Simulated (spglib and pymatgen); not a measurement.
Space group Cmce (No. 64); a = 16.565 Å, b = 7.314 Å, c = 7.316 Å, α = β = γ = 90.00°

```
atom  site  symmetry       x       y       z
----  ----  --------  ------  ------  ------
Rb      8d       2..  0.3668  0.0000  0.0000
Cu      4a     2/m..  0.0000  0.0000  0.0000
Br      8d       2..  0.1546  0.0000  0.0000
Cl      8f       m..  0.0000  0.2186  0.2186
```

In the conventional cell, repeated periodically, the Cu atom at (0.0000, 0.0000, 0.0000) of the first cell is replaced by Sc; no atom relaxes.

Problem. What space group results, and how do the sites split?

Solution. Monoclinic, point group 2/m (order 4, from 8), Pearson symbol mP28. Sites in one of the equivalent settings:

Space group P2/m (No. 10); a = 7.314 Å, b = 16.565 Å, c = 7.316 Å, α = 90.00°, β = 90.00°, γ = 90.00°

```csv
atom,site,symmetry,x,y,z
Rb,2k,2,0.0000,0.1332,0.5000
Rb,2l,2,0.5000,0.3668,0.5000
Rb,2i,2,0.0000,0.3668,0.0000
Rb,2j,2,0.5000,0.1332,0.0000
Sc,1a,2/m,0.0000,0.0000,0.0000
Cu,1g,2/m,0.5000,0.0000,0.5000
Br,2i,2,0.0000,0.1546,0.0000
Br,2j,2,0.5000,0.3454,0.0000
Br,2k,2,0.0000,0.3454,0.5000
Br,2l,2,0.5000,0.1546,0.5000
Cl,2m,m,0.2186,0.0000,0.2186
Cl,2m,m,0.2814,0.0000,0.7186
Cu,1e,2/m,0.5000,0.5000,0.0000
Cu,1f,2/m,0.0000,0.5000,0.5000
Cl,2n,m,0.7186,0.5000,0.2186
Cl,2n,m,0.2186,0.5000,0.2814
```

Structure: Materials Project mp-571638, relaxed with DFT. (spglib and pymatgen; tolerance 0.01 Å.)
